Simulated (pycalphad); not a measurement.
An equivalent pycalphad script:

```python
from pycalphad import Database, equilibrium, calculate, variables as v
import numpy as np
db = Database('COST507.tdb')
comps = ['AL', 'LI', 'CU', 'VA']
phases = ['AL2LI3', 'AL4LI9', 'ALCULI_R', 'ALCULI_T1', 'ALCULI_T2', 'ALCULI_TB', 'ALCU_DELTA', 'ALCU_EPSILON', 'ALCU_ETA', 'ALCU_PRIME', 'ALCU_THETA', 'ALCU_ZETA', 'ALLI', 'BCC_A2', 'FCC_A1', 'GAMMA_D83', 'GAMMA_H', 'LIQUID']
eq = equilibrium(db, comps, phases, {v.X('LI'): 0.055, v.X('CU'): 0.0035, v.T: np.arange(1100, 399, -25), v.P: 101325, v.N: 1}, output=['HM', 'SM'])
```

All values are pycalphad results on the COST 507 light-alloy database (1999) (1 atm), not direct measurements. The database dates from 1999; later assessments differ in places, in temperatures and in the compounds included. Amounts are mole fractions of atoms. Kinetics are ignored, which matters at the lower temperatures.

Results at three of the temperatures:

```
T = 900.00 K, P = 101325 Pa, N = 1 mol of atoms
G = -38575 J/mol, H = 15837 J/mol, S = 60.46 J/(mol K)  (SER reference)
chemical potentials (J/mol): Al -36314, Li -73499, Cu -97836
phase             fraction      x(Al)      x(Li)      x(Cu)
FCC_A1              0.9841     0.9426     0.0545     0.0028
LIQUID              0.0159     0.8707     0.0851     0.0442
```

```
T = 825.00 K, P = 101325 Pa, N = 1 mol of atoms
G = -34156 J/mol, H = 13289 J/mol, S = 57.51 J/(mol K)  (SER reference)
chemical potentials (J/mol): Al -31987, Li -67839, Cu -88279
phase             fraction      x(Al)      x(Li)      x(Cu)
FCC_A1              1.0000     0.9415     0.0550     0.0035
```

```
T = 775.00 K, P = 101325 Pa, N = 1 mol of atoms
G = -31329 J/mol, H = 11752 J/mol, S = 55.59 J/(mol K)  (SER reference)
chemical potentials (J/mol): Al -29215, Li -64225, Cu -82999
phase             fraction      x(Al)      x(Li)      x(Cu)
FCC_A1              1.0000     0.9415     0.0550     0.0035
```

Changes of the phase set, refined by bisection:

```json
[
 {"T (°C)": "656.8", "phases above": "liquid", "phases below": "fcc + liquid"},
 {"T (°C)": "620.3", "phases above": "fcc + liquid", "phases below": "fcc"},
 {"T (°C)": "435.8", "phases above": "fcc", "phases below": "ALCULI_T2 + fcc"},
 {"T (°C)": "301.0", "phases above": "ALCULI_T2 + fcc", "phases below": "ALCULI_T2 + ALLI + fcc"}
]
```

Database names, with the compositions (at.%) that they take in these runs: ALCULI_T2: Al 57 Li 32 Cu 11; ALLI: Al 53 Li 47. FCC_A1 is fcc.
